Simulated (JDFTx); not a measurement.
| Property | Result |
|---|---|
| surface | NbRh(001), Rh outermost, slab composition Nb2Rh3 |
| bulk | NbRh, P4/mmm, lattice of mp-1963 (not re-optimised) |
| slab | 5 atoms in 5 planes, 1x1, 7.4 Å between the outermost planes |
| in-plane cell | 2.857 × 2.857 Å, 8.16 Å² |
| cell height | 23.8 Å |
| sampling | 8×8×1 k mesh, Fermi smearing 0.01 Ha, no spin polarisation |

Whether this polymorph is the ambient one wasn't checked. Neither spin polarisation nor a larger cell was tried.

Profiles through the double layer of this slab, charged, in SCCS (g09 parameters), water, 1 M KCl; PBE, GBRV ultrasoft potentials, plane waves to 20/100 Ha, a modified build of JDFTx. z is the height above the outermost atoms, φ the plane-averaged electrostatic potential energy of an electron (zero in the bulk liquid), ρ_b the bound charge of solvent and ions, s the cavity shape function (0 in the solid, 1 in the liquid).

| z (Å) | n (e/Å³) | s | φ (eV) | ρ_b (10⁻³ e/Å³) |
|---|---|---|---|---|
| 0.81 | 0.2762 | 0.00 | -3.021 | 0.00 |
| 1.27 | 0.0658 | 0.00 | -1.112 | 0.00 |
| 1.72 | 0.0199 | 0.00 | -0.165 | 0.13 |
| 2.17 | 0.0065 | 0.00 | 0.026 | 1.85 |
| 2.63 | 0.0022 | 0.19 | 0.020 | 2.45 |
| 3.08 | 0.0008 | 0.99 | 0.016 | 0.91 |
| 3.53 | 0.0003 | 1.00 | 0.014 | 0.31 |
| 3.99 | 0.0001 | 1.00 | 0.012 | 0.12 |
| 4.44 | 0.0000 | 1.00 | 0.011 | 0.05 |
| 4.89 | 0.0000 | 1.00 | 0.009 | 0.02 |
| 5.35 | 0.0000 | 1.00 | 0.008 | 0.01 |
| 5.80 | 0.0000 | 1.00 | 0.007 | 0.01 |
| 6.25 | 0.0000 | 1.00 | 0.006 | 0.00 |
| 6.71 | 0.0000 | 1.00 | 0.005 | 0.00 |
| 7.16 | 0.0000 | 1.00 | 0.004 | 0.00 |
| 7.61 | 0.0000 | 1.00 | 0.004 | 0.00 |
| 8.07 | 0.0000 | 1.00 | 0.003 | 0.00 |

Problem. Is the electrode positively or negatively charged, and roughly by how much?

Solution. Negatively: σ = -4.3 μC/cm² per face. The liquid's bound charge is of the opposite sign overall, and far from the surface φ decays with the screening length (3.0 Å).
